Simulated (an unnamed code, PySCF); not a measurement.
Gas-phase reaction in SMILES: CC(C)=O [propan-2-one] → C[C]=O + [CH3] (CH3) (the C-C bond at the site shown breaks; other sites are not compared here)
Each molecule is optimised on its own at B3LYP-D3(BJ)/def2-TZVP (unnamed code).

Property: bond dissociation energy (enthalpy at 298 K, with B3LYP-D3(BJ) rigid-rotor harmonic-oscillator terms from PySCF), in kcal/mol. Valence correlation only, unless marked. UHF or UKS for open shells. Spin-orbit coupling is left out. Non-relativistic. CBS marks a two-point X^-3 extrapolation of the correlation energy; Hartree-Fock from the larger set. The bracket is a focal-point correction in the basis named.

From measured enthalpies of formation at 298 K: 84.3 kcal/mol (CC(C)=O -51.6, ATcT 1.112; C[C]=O -2.3, ATcT 1.112; [CH3] (CH3) 35.0, ATcT 1.112). It holds spin-orbit effects, which the calculations lack, and core correlation, which the frozen-core levels lack.

```tsv
level	program	bond dissociation energy (kcal/mol)	error against measurement
HF/def2-TZVPD	PySCF	57.7	-26.6
PBE/def2-TZVPD	unnamed code	81.4	-2.9
r2SCAN-D4/def2-TZVPD	unnamed code + dftd4	78.0	-6.3
BHLYP/def2-TZVPD	unnamed code	77.2	-7.1
TPSSh/def2-TZVPD	PySCF	76.0	-8.3
r2SCAN0/def2-TZVPD	unnamed code	77.8	-6.5
CCSD/cc-pVDZ	unnamed code	79.2	-5.1
CCSD(T)/aug-cc-pVDZ	unnamed code	80.9	-3.4
RI-MP2/CBS(aug-cc-pVTZ,aug-cc-pVQZ)+[CCSD(T)-MP2]/aug-cc-pVDZ	unnamed code	84.6	0.3
RI-MP2/CBS(cc-pVTZ,cc-pVQZ)+[CCSD(T)-MP2]/cc-pVTZ	unnamed code	84.8	0.5
```
